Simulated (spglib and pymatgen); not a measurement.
Film: Sc3(CuGe)4, Immm (No. 71), a = 4.0411 Å, b = 6.5366 Å, c = 13.3879 Å, α = β = γ = 90.00°.

Substrate: Pt, Fm-3m (No. 225), a = b = c = 3.9432 Å, α = β = γ = 90.00°; face (111).

Task: Find a small coincidence cell for low-index faces of Sc3(CuGe)4 on Pt (111), and its misfit.

Result: This is not unique; one that fits is lattice matching after Zur and McGill, cells up to 250 Å², about 3 % in length and 1 % in angle, strain as put on the film; geometry alone, chemistry at the interface ignored.

| film face | film meshes | substrate meshes | area (Å²) | side 1 (Å) | side 2 (Å) | angle (°) | strain 1 (%) | strain 2 (%) |
|---|---|---|---|---|---|---|---|---|
| (100) | none | – | – | – | – | – | – | – |
| (010) | none | – | – | – | – | – | – | – |
| (001) | 9 | 35 | 235.6 | 13.94 | 16.96 | 85.3 | +1.9 | -2.7 |
| (110) | 4 | 31 | 208.7 | 15.52 | 15.52 | 60.0 | +1.0 | +0.6 |

Pt: Coordinates from mp-126 of the Materials Project (computed, not measured).

Structure: Materials Project mp-1102311, relaxed with DFT. (spglib and pymatgen; tolerance 0.01 Å.)
